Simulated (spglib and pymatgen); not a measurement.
This cell was written in a non-standard basis with a shifted origin.

```cif
data_Ir3Ni
_chemical_formula_sum 'Ir3 Ni1'
_space_group_name_H-M_alt 'P 1'
_space_group_IT_number 1
_cell_length_a 4.63967
_cell_length_b 8.48257
_cell_length_c 7.05905
_cell_angle_alpha 111.376
_cell_angle_beta 90.522
_cell_angle_gamma 23.917
loop_
_space_group_symop_operation_xyz
  'x, y, z'
loop_
_atom_site_label
_atom_site_type_symbol
_atom_site_fract_x
_atom_site_fract_y
_atom_site_fract_z
_atom_site_occupancy
Ir1 Ir 0.20916 0.53424 0.80006 1
Ir2 Ir 0.45916 0.28424 0.05006 1
Ir3 Ir 0.95916 0.78424 0.55006 1
Ni1 Ni 0.70916 0.03424 0.30006 1
```

Problem. Determine the space group and list the independent atoms.

Solution. Tetragonal, point group 4/mmm, Pearson symbol tI8; the primitive cell holds 4 atoms. Sites, in one of the equivalent choices of origin:

Space group I4/mmm (No. 139); a = b = 3.7619 Å, c = 7.6028 Å, α = β = γ = 90.00°

```json
[
 {"atom": "Ni", "site": "2a", "symmetry": "4/mmm", "x": "0.0000", "y": "0.0000", "z": "0.0000"},
 {"atom": "Ir", "site": "4d", "symmetry": "-4m2", "x": "0.0000", "y": "0.5000", "z": "0.2500"},
 {"atom": "Ir", "site": "2b", "symmetry": "4/mmm", "x": "0.0000", "y": "0.0000", "z": "0.5000"}
]
```

Structure: Materials Project mp-1186350, relaxed with DFT. Analysis: spglib and pymatgen, 0.01 Å.
